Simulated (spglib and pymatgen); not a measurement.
PW6Cl17 in Imm2

Space group Imm2 (No. 44); a = 6.867 Å, b = 16.393 Å, c = 10.437 Å, α = β = γ = 90.00°

| atom | site | symmetry | x | y | z |
|---|---|---|---|---|---|
| P | 2b | mm2 | 0.5000 | 0.0000 | 0.1822 |
| W | 4c | .m. | 0.2976 | 0.0000 | 0.3787 |
| W | 4d | m.. | 0.5000 | 0.1409 | 0.2376 |
| W | 4d | m.. | 0.0000 | 0.4208 | 0.4857 |
| Cl | 2a | mm2 | 0.0000 | 0.0000 | 0.5341 |
| Cl | 2a | mm2 | 0.0000 | 0.0000 | 0.2385 |
| Cl | 2b | mm2 | 0.0000 | 0.5000 | 0.0689 |
| Cl | 8e | 1 | 0.2604 | 0.1449 | 0.4071 |
| Cl | 8e | 1 | 0.2321 | 0.1523 | 0.0840 |
| Cl | 4c | .m. | 0.2443 | 0.5000 | 0.3656 |
| Cl | 4d | m.. | 0.0000 | 0.2168 | 0.7374 |
| Cl | 4d | m.. | 0.0000 | 0.3289 | 0.3117 |

Q: Generate every atomic position in the conventional cell.

A: 48 atoms, in fractional coordinates:

```json
[
 {"atom": "P", "x": "0.0000", "y": "0.5000", "z": "0.6822"},
 {"atom": "P", "x": "0.5000", "y": "0.0000", "z": "0.1822"},
 {"atom": "W", "x": "0.2024", "y": "0.5000", "z": "0.8787"},
 {"atom": "W", "x": "0.2976", "y": "0.0000", "z": "0.3787"},
 {"atom": "W", "x": "0.7024", "y": "0.0000", "z": "0.3787"},
 {"atom": "W", "x": "0.7976", "y": "0.5000", "z": "0.8787"},
 {"atom": "W", "x": "0.0000", "y": "0.3591", "z": "0.7376"},
 {"atom": "W", "x": "0.0000", "y": "0.6409", "z": "0.7376"},
 {"atom": "W", "x": "0.5000", "y": "0.1409", "z": "0.2376"},
 {"atom": "W", "x": "0.5000", "y": "0.8591", "z": "0.2376"},
 {"atom": "W", "x": "0.0000", "y": "0.4208", "z": "0.4857"},
 {"atom": "W", "x": "0.0000", "y": "0.5792", "z": "0.4857"},
 {"atom": "W", "x": "0.5000", "y": "0.0792", "z": "0.9857"},
 {"atom": "W", "x": "0.5000", "y": "0.9208", "z": "0.9857"},
 {"atom": "Cl", "x": "0.0000", "y": "0.0000", "z": "0.5341"},
 {"atom": "Cl", "x": "0.5000", "y": "0.5000", "z": "0.0341"},
 {"atom": "Cl", "x": "0.0000", "y": "0.0000", "z": "0.2385"},
 {"atom": "Cl", "x": "0.5000", "y": "0.5000", "z": "0.7385"},
 {"atom": "Cl", "x": "0.0000", "y": "0.5000", "z": "0.0689"},
 {"atom": "Cl", "x": "0.5000", "y": "0.0000", "z": "0.5689"},
 {"atom": "Cl", "x": "0.2396", "y": "0.3551", "z": "0.9071"},
 {"atom": "Cl", "x": "0.2396", "y": "0.6449", "z": "0.9071"},
 {"atom": "Cl", "x": "0.2604", "y": "0.1449", "z": "0.4071"},
 {"atom": "Cl", "x": "0.2604", "y": "0.8551", "z": "0.4071"},
 {"atom": "Cl", "x": "0.7396", "y": "0.1449", "z": "0.4071"},
 {"atom": "Cl", "x": "0.7396", "y": "0.8551", "z": "0.4071"},
 {"atom": "Cl", "x": "0.7604", "y": "0.3551", "z": "0.9071"},
 {"atom": "Cl", "x": "0.7604", "y": "0.6449", "z": "0.9071"},
 {"atom": "Cl", "x": "0.2321", "y": "0.1523", "z": "0.0840"},
 {"atom": "Cl", "x": "0.2321", "y": "0.8477", "z": "0.0840"},
 {"atom": "Cl", "x": "0.2679", "y": "0.3477", "z": "0.5840"},
 {"atom": "Cl", "x": "0.2679", "y": "0.6523", "z": "0.5840"},
 {"atom": "Cl", "x": "0.7321", "y": "0.3477", "z": "0.5840"},
 {"atom": "Cl", "x": "0.7321", "y": "0.6523", "z": "0.5840"},
 {"atom": "Cl", "x": "0.7679", "y": "0.1523", "z": "0.0840"},
 {"atom": "Cl", "x": "0.7679", "y": "0.8477", "z": "0.0840"},
 {"atom": "Cl", "x": "0.2443", "y": "0.5000", "z": "0.3656"},
 {"atom": "Cl", "x": "0.2557", "y": "0.0000", "z": "0.8656"},
 {"atom": "Cl", "x": "0.7443", "y": "0.0000", "z": "0.8656"},
 {"atom": "Cl", "x": "0.7557", "y": "0.5000", "z": "0.3656"},
 {"atom": "Cl", "x": "0.0000", "y": "0.2168", "z": "0.7374"},
 {"atom": "Cl", "x": "0.0000", "y": "0.7832", "z": "0.7374"},
 {"atom": "Cl", "x": "0.5000", "y": "0.2832", "z": "0.2374"},
 {"atom": "Cl", "x": "0.5000", "y": "0.7168", "z": "0.2374"},
 {"atom": "Cl", "x": "0.0000", "y": "0.3289", "z": "0.3117"},
 {"atom": "Cl", "x": "0.0000", "y": "0.6711", "z": "0.3117"},
 {"atom": "Cl", "x": "0.5000", "y": "0.1711", "z": "0.8117"},
 {"atom": "Cl", "x": "0.5000", "y": "0.8289", "z": "0.8117"}
]
```

Coordinates from mp-1191628 of the Materials Project (computed, not measured). (spglib and pymatgen; tolerance 0.01 Å.)
